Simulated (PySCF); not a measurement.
Gas-phase reaction: 2 trisilylamine ⇌ 2 N + 2 SiH4 + i-Si4H10

Energies from PySCF, thermal terms from the rigid-rotor harmonic-oscillator model, ideal gas at 1 bar. † marks an energy on the PBE0/def2-TZVP geometry and frequencies; other levels use their own. MP2 and CCSD(T) freeze the core. 6-31G* has spherical d functions here. Open shells (unrestricted): N (multiplicity 4); the rest are closed-shell singlets. B3LYP is the form with VWN-RPA correlation. MP2 isn't extrapolated to the basis-set limit; its ΔH°(298 K) is 1207.9 kJ in def2-SVP and 1333.5 kJ in def2-TZVPP. CCSD(T) isn't extrapolated to the basis-set limit. The harmonic model lacks anharmonicity and excited electronic states, which grow with temperature; levels with a mode under 35 cm⁻¹ are left out. Internal rotation in trisilylamine, i-Si4H10 is treated as a harmonic vibration of one conformer, which makes the entropy rough.

ΔH° and ΔS° at 298 K: B3LYP/6-31G* 1190 kJ, 389 J/K; B3LYP/def2-TZVP† 1271 kJ, 392 J/K; CCSD(T)/def2-SVP† 1129 kJ, 392 J/K; HF/6-31G* 721 kJ, 406 J/K; MP2/def2-TZVPP† 1334 kJ, 392 J/K; PBE/def2-SVP 1265 kJ, 373 J/K.

**Question.** With the heat capacities included, give log10 K (1 bar) at 600, 1000, 1400, 1600, 2500 K from B3LYP/6-31G*, B3LYP/def2-TZVP†, CCSD(T)/def2-SVP†, HF/6-31G*, MP2/def2-TZVPP†, PBE/def2-SVP.

**Answer.** 
| T (K) | B3LYP/6-31G* | B3LYP/def2-TZVP† | CCSD(T)/def2-SVP† | HF/6-31G* | MP2/def2-TZVPP† | PBE/def2-SVP |
|---|---|---|---|---|---|---|
| 600 | -83.1 | -90.0 | -77.6 | -41.4 | -95.4 | -90.5 |
| 1000 | -41.6 | -45.7 | -38.2 | -16.1 | -48.9 | -46.4 |
| 1400 | -23.9 | -26.7 | -21.4 | -5.3 | -29.1 | -27.6 |
| 1600 | -18.4 | -20.8 | -16.2 | -2.0 | -22.9 | -21.7 |
| 2500 | -4.6 | -6.1 | -3.2 | 6.3 | -7.4 | -7.1 |
